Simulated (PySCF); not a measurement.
Gas-phase reaction: 2 C3H6 (cyclic) + 6 H = 3 C2H6

Computed with PySCF and rigid-rotor harmonic-oscillator thermochemistry at 1 bar. The comparison is the NASA 1993 polynomial table, which mixes measured and estimated data. † marks an energy on the PBE0/def2-TZVP geometry and frequencies; other levels use their own. Open shells (unrestricted): H (multiplicity 2); the rest are closed-shell singlets.

| level | ΔH°(298 K), kJ |
|---|---|
| table | -1666.1 |
| BLYP/def2-TZVP† | (withheld) |
| PBE/def2-TZVP† | -1594.0 |
| PBE0/def2-TZVP | -1606.6 |
| ωB97M-V/def2-TZVP† | (withheld) |
| ωB97X-V/def2-TZVP† | (withheld) |

Problem. Complete the blanks.

Solution. 
- BLYP/def2-TZVP†, ΔH°(298 K), kJ: -1656.2
- ωB97M-V/def2-TZVP†, ΔH°(298 K), kJ: -1649.2
- ωB97X-V/def2-TZVP†, ΔH°(298 K), kJ: -1641.2
